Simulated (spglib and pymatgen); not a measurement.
**BaLa(BiS₃)₂ in P2₁/c**

Space group P2₁/c (No. 14); a = 4.2319 Å, b = 14.9589 Å, c = 16.6216 Å, α = 90.00°, β = 92.72°, γ = 90.00°

```csv
atom,site,symmetry,x,y,z
Ba,4e,1,0.2561,0.2113,0.1700
La,4e,1,0.2948,0.3742,0.4062
Bi,4e,1,0.7580,0.4786,0.2003
Bi,4e,1,0.2629,0.6278,0.0299
S,4e,1,0.6814,0.0367,0.2023
S,4e,1,0.7648,0.2070,0.0197
S,4e,1,0.2947,0.4164,0.0892
S,4e,1,0.1578,0.0119,0.0502
S,4e,1,0.2233,0.8270,0.2178
S,4e,1,0.2475,0.1694,0.3692
```

Problem. Do the factor-group analysis of the Γ-point phonons.

Solution. Point group 2/m, 40 atoms in the primitive cell, 120 modes. Γ = 30Ag + 30Bg + 30Au + 30Bu. Acoustic: Au + 2Bu. IR active: 29Au + 28Bu. Raman active: 30Ag + 30Bg. Silent: none. (Labels as in phonopy's character tables, standard setting.)

Structure: Materials Project mp-555699, relaxed with DFT. By spglib and pymatgen, symprec 0.01 Å.
